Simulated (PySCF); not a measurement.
Gas-phase reaction: AlCl + 2 H = AlH₂Cl

Method: PySCF energies (xtb for GFN2) plus ideal-gas RRHO corrections (1 bar). † marks an energy on the PBE0/def2-TZVP geometry and frequencies; other levels use their own. 6-31G* has spherical d functions here. Open shells (unrestricted): H (multiplicity 2); the rest are closed-shell singlets. GFN2 has no spin-polarisation term. B3LYP is the form with VWN-RPA correlation. AlH₂Cl: computed as isolated molecules; such fragments, hydroxides, amides, oligomers or adducts are transient or little studied in the gas.

PBE0/def2-TZVP gives ΔH°(298 K) = -484 kJ.

What do B3LYP/6-31G*, GFN2-xTB, ωB97M-V/def2-TZVP† give?

B3LYP/6-31G*: -492 kJ; GFN2-xTB: -749 kJ; ωB97M-V/def2-TZVP†: -492 kJ. For scale, ΔH°(298 K) is -484 kJ at this level, -492 kJ at ωB97M-V/def2-TZVP†, and runs from -749 to -396 kJ over the 20 levels computed († marks an energy on the PBE0/def2-TZVP geometry).
